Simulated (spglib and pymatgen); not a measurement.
Space group C2/c (No. 15); a = 10.985 Å, b = 10.778 Å, c = 7.530 Å, α = 90.00°, β = 130.13°, γ = 90.00°

```
atom  site  symmetry       x       y       z
----  ----  --------  ------  ------  ------
Rb      4e         2  0.0000  0.2022  0.7500
Gd      4e         2  0.0000  0.2242  0.2500
W       8f         1  0.1941  0.4947  0.2174
O       8f         1  0.0189  0.3910  0.4677
O       8f         1  0.2168  0.1551  0.6283
O       8f         1  0.3130  0.0638  0.0601
O       8f         1  0.1338  0.0864  0.1935
```

### Question
List all atoms of the conventional cell.

### Answer
48 atoms, in fractional coordinates:

```json
[
 {"atom": "Rb", "x": "0.0000", "y": "0.2022", "z": "0.7500"},
 {"atom": "Rb", "x": "0.0000", "y": "0.7978", "z": "0.2500"},
 {"atom": "Rb", "x": "0.5000", "y": "0.2978", "z": "0.2500"},
 {"atom": "Rb", "x": "0.5000", "y": "0.7022", "z": "0.7500"},
 {"atom": "Gd", "x": "0.0000", "y": "0.2242", "z": "0.2500"},
 {"atom": "Gd", "x": "0.0000", "y": "0.7758", "z": "0.7500"},
 {"atom": "Gd", "x": "0.5000", "y": "0.2758", "z": "0.7500"},
 {"atom": "Gd", "x": "0.5000", "y": "0.7242", "z": "0.2500"},
 {"atom": "W", "x": "0.1941", "y": "0.4947", "z": "0.2174"},
 {"atom": "W", "x": "0.1941", "y": "0.5053", "z": "0.7174"},
 {"atom": "W", "x": "0.3059", "y": "0.0053", "z": "0.7826"},
 {"atom": "W", "x": "0.3059", "y": "0.9947", "z": "0.2826"},
 {"atom": "W", "x": "0.6941", "y": "0.0053", "z": "0.7174"},
 {"atom": "W", "x": "0.6941", "y": "0.9947", "z": "0.2174"},
 {"atom": "W", "x": "0.8059", "y": "0.4947", "z": "0.2826"},
 {"atom": "W", "x": "0.8059", "y": "0.5053", "z": "0.7826"},
 {"atom": "O", "x": "0.0189", "y": "0.3910", "z": "0.4677"},
 {"atom": "O", "x": "0.0189", "y": "0.6090", "z": "0.9677"},
 {"atom": "O", "x": "0.4811", "y": "0.1090", "z": "0.5323"},
 {"atom": "O", "x": "0.4811", "y": "0.8910", "z": "0.0323"},
 {"atom": "O", "x": "0.5189", "y": "0.1090", "z": "0.9677"},
 {"atom": "O", "x": "0.5189", "y": "0.8910", "z": "0.4677"},
 {"atom": "O", "x": "0.9811", "y": "0.3910", "z": "0.0323"},
 {"atom": "O", "x": "0.9811", "y": "0.6090", "z": "0.5323"},
 {"atom": "O", "x": "0.2168", "y": "0.1551", "z": "0.6283"},
 {"atom": "O", "x": "0.2168", "y": "0.8449", "z": "0.1283"},
 {"atom": "O", "x": "0.2832", "y": "0.3449", "z": "0.3717"},
 {"atom": "O", "x": "0.2832", "y": "0.6551", "z": "0.8717"},
 {"atom": "O", "x": "0.7168", "y": "0.3449", "z": "0.1283"},
 {"atom": "O", "x": "0.7168", "y": "0.6551", "z": "0.6283"},
 {"atom": "O", "x": "0.7832", "y": "0.1551", "z": "0.8717"},
 {"atom": "O", "x": "0.7832", "y": "0.8449", "z": "0.3717"},
 {"atom": "O", "x": "0.1870", "y": "0.4362", "z": "0.9399"},
 {"atom": "O", "x": "0.1870", "y": "0.5638", "z": "0.4399"},
 {"atom": "O", "x": "0.3130", "y": "0.0638", "z": "0.0601"},
 {"atom": "O", "x": "0.3130", "y": "0.9362", "z": "0.5601"},
 {"atom": "O", "x": "0.6870", "y": "0.0638", "z": "0.4399"},
 {"atom": "O", "x": "0.6870", "y": "0.9362", "z": "0.9399"},
 {"atom": "O", "x": "0.8130", "y": "0.4362", "z": "0.5601"},
 {"atom": "O", "x": "0.8130", "y": "0.5638", "z": "0.0601"},
 {"atom": "O", "x": "0.1338", "y": "0.0864", "z": "0.1935"},
 {"atom": "O", "x": "0.1338", "y": "0.9136", "z": "0.6935"},
 {"atom": "O", "x": "0.3662", "y": "0.4136", "z": "0.8065"},
 {"atom": "O", "x": "0.3662", "y": "0.5864", "z": "0.3065"},
 {"atom": "O", "x": "0.6338", "y": "0.4136", "z": "0.6935"},
 {"atom": "O", "x": "0.6338", "y": "0.5864", "z": "0.1935"},
 {"atom": "O", "x": "0.8662", "y": "0.0864", "z": "0.3065"},
 {"atom": "O", "x": "0.8662", "y": "0.9136", "z": "0.8065"}
]
```

Coordinates from mp-510541 of the Materials Project (computed, not measured). Worked out with spglib and pymatgen to 0.01 Å.
